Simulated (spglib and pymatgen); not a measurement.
Film: Zr2Zn, I4/mmm (No. 139), a = b = 3.2873 Å, c = 11.3395 Å, α = β = γ = 90.00°.

Substrate: Pt, Fm-3m (No. 225), a = b = c = 3.9432 Å, α = β = γ = 90.00°; face (001).

**Question.** How well do low-index faces of Zr2Zn match Pt (001)? Give a small common cell within about 3 % in length and 1 % in angle.

**Answer.** One answer among several that fit: lattice matching after Zur and McGill, cells up to 250 Å², about 3 % in length and 1 % in angle, strain as put on the film; geometry alone, chemistry at the interface ignored.

```csv
film face,film meshes,substrate meshes,area (Å²),side 1 (Å),side 2 (Å),angle (°),strain 1 (%),strain 2 (%)
(001),9,13,101.1,10.05,10.05,90.0,+1.9,+1.9
(100),5,24,186.6,11.15,16.73,90.0,-1.6,+1.8
(110),6,20,155.5,11.15,13.94,90.0,-1.6,-0.0
(101),9,23,178.8,10.05,17.85,85.0,+1.9,+0.4
```

Pt: Coordinates from mp-126 of the Materials Project (computed, not measured).

The structure is the DFT-relaxed one (GGA, GGA+U or r2SCAN) of Materials Project entry mp-1018105. Analysis: spglib and pymatgen, 0.01 Å.
